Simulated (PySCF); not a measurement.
Gas-phase reaction: GeHCl + 2 C3H4 (cyclic) ⇌ GeH3Cl + 3 C2H2 (acetylene)

Energies from PySCF, thermal terms from the rigid-rotor harmonic-oscillator model, ideal gas at 1 bar. † marks an energy on the PBE0/def2-TZVP geometry and frequencies; other levels use their own. MP2 freezes the core. 6-31G* has spherical d functions here. All species are closed-shell singlets. Ge: all electrons, no relativistic terms. GeHCl: computed as isolated molecules; such fragments, hydroxides, amides, oligomers or adducts are transient or little studied in the gas. MP2 isn't extrapolated to the basis-set limit.

| level | ΔH°(298 K), kJ |
|---|---|
| HF/6-31G* | 5 |
| M06-2X/def2-TZVP† | 50 |
| MP2/def2-TZVPP† | … |
| PBE0/def2-QZVP† | 87 |
| r2SCAN/def2-TZVP† | … |

Task: Fill in the missing entries.

Result: 
- MP2/def2-TZVPP†, ΔH°(298 K), kJ: -12
- r2SCAN/def2-TZVP†, ΔH°(298 K), kJ: 53
